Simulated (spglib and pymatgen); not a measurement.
# Ho2Sc3Si4 in Pnma

Space group Pnma (No. 62); a = 7.0654 Å, b = 13.9412 Å, c = 7.3802 Å, α = 90.00°, β = 90.00°, γ = 90.00°

| atom | site | symmetry | x | y | z |
|---|---|---|---|---|---|
| Ho | 8d | 1 | 0.4883 | 0.0972 | 0.3236 |
| Sc | 4c | .m. | 0.1626 | 0.2500 | 0.4967 |
| Sc | 8d | 1 | 0.1701 | 0.6256 | 0.3232 |
| Si | 4c | .m. | 0.0334 | 0.2500 | 0.8859 |
| Si | 4c | .m. | 0.2855 | 0.2500 | 0.1286 |
| Si | 8d | 1 | 0.1585 | 0.0387 | 0.5346 |

**Question.** List all atoms of the conventional cell.

**Answer.** 36 atoms, in fractional coordinates:

| atom | x | y | z |
|---|---|---|---|
| Ho | 0.0117 | 0.5972 | 0.8236 |
| Ho | 0.0117 | 0.9028 | 0.8236 |
| Ho | 0.4883 | 0.0972 | 0.3236 |
| Ho | 0.4883 | 0.4028 | 0.3236 |
| Ho | 0.5117 | 0.5972 | 0.6764 |
| Ho | 0.5117 | 0.9028 | 0.6764 |
| Ho | 0.9883 | 0.0972 | 0.1764 |
| Ho | 0.9883 | 0.4028 | 0.1764 |
| Sc | 0.1626 | 0.2500 | 0.4967 |
| Sc | 0.3374 | 0.7500 | 0.9967 |
| Sc | 0.6626 | 0.2500 | 0.0033 |
| Sc | 0.8374 | 0.7500 | 0.5033 |
| Sc | 0.1701 | 0.6256 | 0.3232 |
| Sc | 0.1701 | 0.8744 | 0.3232 |
| Sc | 0.3299 | 0.1256 | 0.8232 |
| Sc | 0.3299 | 0.3744 | 0.8232 |
| Sc | 0.6701 | 0.6256 | 0.1768 |
| Sc | 0.6701 | 0.8744 | 0.1768 |
| Sc | 0.8299 | 0.1256 | 0.6768 |
| Sc | 0.8299 | 0.3744 | 0.6768 |
| Si | 0.0334 | 0.2500 | 0.8859 |
| Si | 0.4666 | 0.7500 | 0.3859 |
| Si | 0.5334 | 0.2500 | 0.6141 |
| Si | 0.9666 | 0.7500 | 0.1141 |
| Si | 0.2145 | 0.7500 | 0.6286 |
| Si | 0.2855 | 0.2500 | 0.1286 |
| Si | 0.7145 | 0.7500 | 0.8714 |
| Si | 0.7855 | 0.2500 | 0.3714 |
| Si | 0.1585 | 0.0387 | 0.5346 |
| Si | 0.1585 | 0.4613 | 0.5346 |
| Si | 0.3415 | 0.5387 | 0.0346 |
| Si | 0.3415 | 0.9613 | 0.0346 |
| Si | 0.6585 | 0.0387 | 0.9654 |
| Si | 0.6585 | 0.4613 | 0.9654 |
| Si | 0.8415 | 0.5387 | 0.4654 |
| Si | 0.8415 | 0.9613 | 0.4654 |

Coordinates from mp-1212379 of the Materials Project (computed, not measured). By spglib and pymatgen, symprec 0.01 Å.
